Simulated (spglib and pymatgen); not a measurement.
## DyGa$_{3}$Ni$_{2}$: a form to analyse

Given:

```
CELL_PARAMETERS angstrom
      8.90728     0.00000     0.00000
     -4.45364     7.71393     0.00000
      0.00000     0.00000     4.02433
ATOMIC_POSITIONS crystal
  Dy 0.33333 0.66667 0.00000
  Dy 0.66667 0.33333 0.00000
  Dy 0.00000 0.00000 0.50000
  Ga 0.29311 0.00000 0.00000
  Ga 0.70689 0.00000 0.00000
  Ga 0.29311 0.29311 0.00000
  Ga 0.70689 0.70689 0.00000
  Ga 0.00000 0.29311 0.00000
  Ga 0.00000 0.70689 0.00000
  Ga 0.50000 0.00000 0.50000
  Ga 0.50000 0.50000 0.50000
  Ga 0.00000 0.50000 0.50000
  Ni 0.18266 0.36533 0.50000
  Ni 0.81734 0.63467 0.50000
  Ni 0.81734 0.18266 0.50000
  Ni 0.18266 0.81734 0.50000
  Ni 0.63467 0.81734 0.50000
  Ni 0.36533 0.18266 0.50000
```

Question: What is the symmetry of this crystal? Give space group, standard cell and sites.

Answer: Hexagonal, point group 6/mmm, Pearson symbol hP18; the primitive cell holds 18 atoms. Sites, in one of the equivalent choices of origin:

Space group P6/mmm (No. 191); a = b = 8.907 Å, c = 4.024 Å, α = β = 90.00°, γ = 120.00°

| atom | site | symmetry | x | y | z |
|---|---|---|---|---|---|
| Dy | 2c | -6m2 | 0.3333 | 0.6667 | 0.0000 |
| Dy | 1b | 6/mmm | 0.0000 | 0.0000 | 0.5000 |
| Ga | 6j | m2m | 0.0000 | 0.2931 | 0.0000 |
| Ga | 3g | mmm | 0.5000 | 0.5000 | 0.5000 |
| Ni | 6m | mm2 | 0.1827 | 0.3653 | 0.5000 |

Coordinates from mp-542992 of the Materials Project (computed, not measured). By spglib and pymatgen, symprec 0.01 Å.
